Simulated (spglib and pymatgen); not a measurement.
TbCuNi4 structure problem

An unreduced description of a crystal follows.

```cif
data_CuNi4Tb
_chemical_formula_sum 'Cu1 Ni4 Tb1'
_space_group_name_H-M_alt 'P 1'
_space_group_IT_number 1
_cell_length_a 4.87207
_cell_length_b 4.87207
_cell_length_c 6.25252
_cell_angle_alpha 38.811
_cell_angle_beta 67.070
_cell_angle_gamma 60.000
loop_
_space_group_symop_operation_xyz
  'x, y, z'
loop_
_atom_site_label
_atom_site_type_symbol
_atom_site_fract_x
_atom_site_fract_y
_atom_site_fract_z
_atom_site_occupancy
Cu1 Cu 0.58601 0.90112 0.06816 1
Ni1 Ni 0.25268 0.56779 0.06816 1
Ni2 Ni 0.41889 0.23400 0.56816 1
Ni3 Ni 0.41889 0.73538 0.56816 1
Ni4 Ni 0.92027 0.23400 0.56816 1
Tb1 Tb 0.91935 0.23446 0.06816 1
```

### Question
What is the symmetry of this crystal? Give space group, standard cell and sites.

### Answer
Hexagonal, point group -6m2, Pearson symbol hP6; the primitive cell holds 6 atoms. Sites, in one of the equivalent choices of origin:

Space group P-6m2 (No. 187); a = b = 4.8721 Å, c = 3.9188 Å, α = β = 90.00°, γ = 120.00°

| atom | site | symmetry | x | y | z |
|---|---|---|---|---|---|
| Tb | 1a | -6m2 | 0.0000 | 0.0000 | 0.0000 |
| Cu | 1c | -6m2 | 0.3333 | 0.6667 | 0.0000 |
| Ni | 1e | -6m2 | 0.6667 | 0.3333 | 0.0000 |
| Ni | 3k | mm2 | 0.5005 | 0.0009 | 0.5000 |

Coordinates from mp-1217589 of the Materials Project (computed, not measured). Analysis: spglib and pymatgen, 0.01 Å.
